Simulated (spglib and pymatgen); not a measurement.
# EuAl$_{3}$Cu$_{2}$ structure problem

A powder of EuAl3Cu2 is hexagonal.

Simulated powder pattern, Cu Kα, λ = 1.54184 Å (kinematic, ideal powder, no thermal factors, no anomalous dispersion; the 18 strongest lines at most, above 1 %, up to 2θ = 90°):

```
2θ (°)  I/Imax (%)
------  ----------
18.91          9.1
21.84           34
29.04           28
33.06           58
38.36           15
39.97          100
44.52           17
56.56           24
56.59          9.0
59.04           11
60.19          8.1
63.73           24
69.36           13
73.69          6.7
76.86          9.4
76.89          3.8
78.91           13
86.24           14
```

Problem. Assign Miller indices and find the cell.

Solution. Centring P, a = b = 5.4197 Å, c = 4.0701 Å, α = β = 90.00°, γ = 120.00°. Lines: 18.91° (1 0 -1 0), 21.84° (0001), 29.04° (1 0 -1 1), 33.06° (1 1 -2 0), 38.36° (2 0 -2 0), 39.97° (1 1 -2 1), 44.52° (0002), 56.56° (1 1 -2 2), 56.59° (2 1 -3 1), 59.04° (3 0 -3 0), 60.19° (2 0 -2 2), 63.73° (3 0 -3 1), 69.36° (2 2 -4 0), 73.69° (2 2 -4 1), 76.86° (3 0 -3 2), 76.89° (3 1 -4 1), 78.91° (1 1 -2 3), 86.24° (2 2 -4 2). The structure behind the pattern has space group P6/mmm (No. 191); the lines alone need not fix it.

Structure: Materials Project mp-1025136, relaxed with DFT. Analysis: spglib and pymatgen, 0.01 Å.
